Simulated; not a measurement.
Consider the optical edge of RbNaTeF6 (vacancy-ordered double perovskite-derived) (F-43m).

```xyz
9
Lattice="0.0000 4.4392 4.4392 4.4392 0.0000 4.4392 4.4392 4.4392 0.0000" Properties=species:S:1:pos:R:3 pbc="T T T"
Na    6.6588    6.6588    6.6588
Rb    2.2196    2.2196    2.2196
Te    0.0000    0.0000    0.0000
F     6.7884    4.4392    4.4392
F     4.4392    4.4392    2.0900
F     4.4392    4.4392    6.7884
F     2.0900    4.4392    4.4392
F     4.4392    2.0900    4.4392
F     4.4392    6.7884    4.4392
```

The structure was relaxed with PBE. The runs that relaxed it are not among those shown. Spin-orbit coupling is left out unless a run names it. PAW set soft_2, made with PBE.

A Bethe-Salpeter run (PBE orbitals; 4×4×4 mesh, bands v7 to c6, scissors 2.762 eV, screening to 150 eV, broadening 0.1 eV) has a direct gap of 6.78 eV among its transition levels and RPA ε∞ of 2.08.

Predict the lowest singlet and triplet excitons.

The lowest singlet lies at 4.774 eV, 2.005 eV below the direct gap of 6.778 eV and is bright. The lowest triplet lies 1581 meV below the lowest singlet; electron-hole exchange lifts the singlet. Averaged over the axes and within the window, the tallest peak of ε₂ lies at 7.4 eV without the electron-hole interaction and at 4.8 eV with it (not always the same feature), and its height goes from 4.2 to 4.3; the share of the area under ε₂ that lies below the direct gap goes from 5 % (broadening alone) to 42 %. One cell of this mesh carries a screened Coulomb term of about 0.88 eV (Madelung constant of a cube times e² over ε∞ and the supercell's size), and the binding is 2.3 times that, so the term does not set it; only a second mesh can show it settled.

Limits: static screening, a rigid shift from a G0W0 run not at the basis limit; no spin-orbit coupling.

The run (G0W0 and BSE, PBE, RbNaTeF6, 9 atoms, k-mesh 4×4×4, cutoff 420 eV, 284 empty bands, screening cutoff 150 eV, plasmon pole) took 1.8 min on 4 threads of Arm Neoverse V1, shared host.

[Paths, hosts, dates, memory and timing lines, banners, echoed tables and standing remarks are left out of the program output.]

[Logs are printed without paths, hosts, clocks, repeated set-up lines and the standing remarks that a program may print on its own settings, such as how far it seeks lower states.]

[Runs of the session that timed out or met a known fault of the program may be left out.]

[Cells called generated may have been cut or substituted from an entry of the Crystallography Open Database or the Materials Project.]

[Hosts, paths, dates, database ids (printed as entryN), source tags and the programs' standing remarks are cut or masked in the printed files.]
